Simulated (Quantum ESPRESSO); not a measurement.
SiO2: field gradients at the nuclei

```
CELL_PARAMETERS angstrom
     -4.93932     4.25819     2.55072
      4.93932    -4.25819     2.55072
      4.93932     4.25819    -2.55072
ATOMIC_POSITIONS crystal
  Si 0.85094 0.59336 0.44360
  Si 0.14976 0.40734 0.55640
  Si 0.85094 0.90734 0.75758
  Si 0.14976 0.09336 0.24242
  O  0.92177 0.77001 0.27380
  O  0.49621 0.64797 0.72620
  O  0.92177 0.14797 0.65176
  O  0.49621 0.27001 0.34824
  O  0.06231 0.06231 0.00000
  O  0.06231 0.56231 0.50000
  O  0.12249 0.27445 0.34804
  O  0.92641 0.77445 0.65196
```
The geometry is a computed Materials Project entry, not a measured one. It is SiO2 in Ima2; whether this form has been observed was not checked. Stability against distortions was not tested. Forces on the atoms reach 0.20 eV/Å at this level.

Convention: |Vzz| is the largest principal value, η_Q = (Vxx − Vyy)/Vzz, |C_Q| = |eQVzz/h|. Cores are frozen. Against all-electron runs on small test molecules, this scheme's |Vzz| missed by −6 % on Si, −2 to +6 % on O.

Quadrupole moments taken as inputs (sizes, barn, from the tables of PySCF and pymatgen): ¹⁷O 0.0256.

Q: What do the calculations give at each independent site (field gradients by PBE PAW (JTH datasets; density from pw.x of a modified build of Quantum ESPRESSO, gradients reconstructed from it by a script), 22.5 Ha, k-mesh 5×5×5 through Γ)?

A: 
| site | site symmetry | Vzz (a.u.) | η_Q | ∣C_Q∣ (MHz) |
|---|---|---|---|---|
| Si (atoms 1, 2, 3, 4) | 1 | 0.068 | 0.62 | – |
| O1 (atoms 5, 6, 7, 8) | 1 | 0.923 | 0.20 | 5.55 (¹⁷O) |
| O2 (atoms 9, 10) | 2 | 0.991 | 0.08 | 5.96 (¹⁷O) |
| O3 (atoms 11, 12) | m | 0.929 | 0.17 | 5.59 (¹⁷O) |
